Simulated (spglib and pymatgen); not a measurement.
Space group I4/mcm (No. 140); a = 8.0467 Å, b = 8.0467 Å, c = 12.9342 Å, α = 90.00°, β = 90.00°, γ = 90.00°

```json
[
 {"atom": "Er", "site": "4c", "symmetry": "4/m..", "x": "0.0000", "y": "0.0000", "z": "0.0000"},
 {"atom": "Er", "site": "16l", "symmetry": "..m", "x": "0.1566", "y": "0.3434", "z": "0.1433"},
 {"atom": "Sb", "site": "4a", "symmetry": "422", "x": "0.0000", "y": "0.0000", "z": "0.2500"},
 {"atom": "Au", "site": "8h", "symmetry": "m.2m", "x": "0.3637", "y": "0.1363", "z": "0.0000"}
]
```

Problem. Decompose the zone-centre vibrations into irreducible representations and say which are IR or Raman active.

Solution. Point group 4/mmm, 16 atoms in the primitive cell, 48 modes. Γ = 3A1g + 3A2g + 2B1g + 3B2g + 5Eg + 2A1u + 5A2u + 3B1u + B2u + 8Eu. Acoustic: A2u + Eu. IR active: 4A2u + 7Eu. Raman active: 3A1g + 2B1g + 3B2g + 5Eg. Silent: 3A2g + 2A1u + 3B1u + B2u. (Labels as in phonopy's character tables, standard setting.)

Coordinates from mp-1188308 of the Materials Project (computed, not measured). By spglib and pymatgen, symprec 0.01 Å.
